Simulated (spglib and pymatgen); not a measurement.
```cif
data_S2Ta12
_chemical_formula_sum 'Ta12 S2'
_space_group_name_H-M_alt 'P-1'
_space_group_IT_number 2
_space_group_name_Hall '-P 1'
_cell_length_a 5.24924
_cell_length_b 7.55252
_cell_length_c 7.55511
_cell_angle_alpha 113.898
_cell_angle_beta 109.016
_cell_angle_gamma 98.404
loop_
_atom_site_label
_atom_site_type_symbol
_atom_site_symmetry_multiplicity
_atom_site_Wyckoff_symbol
_atom_site_fract_x
_atom_site_fract_y
_atom_site_fract_z
_atom_site_occupancy
Ta1 Ta 2 i 0.44081 0.40891 0.22592 1
Ta2 Ta 2 i 0.00288 0.29494 0.37096 1
Ta3 Ta 1 d 0.50000 0.00000 0.00000 1
Ta4 Ta 2 i 0.14975 0.14960 0.72092 1
Ta5 Ta 2 i 0.22828 0.69162 0.06441 1
Ta6 Ta 2 i 0.47233 0.13625 0.42475 1
Ta7 Ta 1 a 0.00000 0.00000 0.00000 1
S1 S 2 i 0.07219 0.58499 0.29969 1
```

### Question
How many optical modes are there at Γ, of which symmetry, and which show in IR and Raman spectra?

### Answer
Point group -1, 14 atoms in the primitive cell, 42 modes. Γ = 18Ag + 24Au. Acoustic: 3Au. IR active: 21Au. Raman active: 18Ag. Silent: none. (Labels as in phonopy's character tables, standard setting.)

### Question
State what symmetry allows for the dielectric, piezoelectric and elastic tensors.

### Answer
```
Property                                                                                                                                            Result
------------------------  --------------------------------------------------------------------------------------------------------------------------------
Point group                                                                                                                                             -1
Centre of inversion                                                                                                                                    yes
Chiral (Sohncke) group                                                                                                                                  no
Spontaneous polarisation                                                                                                                         forbidden
Dielectric tensor                                                                                     6 independent; non-zero ε11, ε22, ε33, ε23, ε13, ε12
Piezoelectric tensor                                                                                                                              all zero
Elastic tensor            21 independent; non-zero C11, C12, C13, C14, C15, C16, C22, C23, C24, C25, C26, C33, C34, C35, C36, C44, C45, C46, C55, C56, C66
```

(Cartesian frame: a along x, b in the xy plane; Voigt indices.)

Coordinates from mp-558552 of the Materials Project (computed, not measured). By spglib and pymatgen, symprec 0.01 Å.
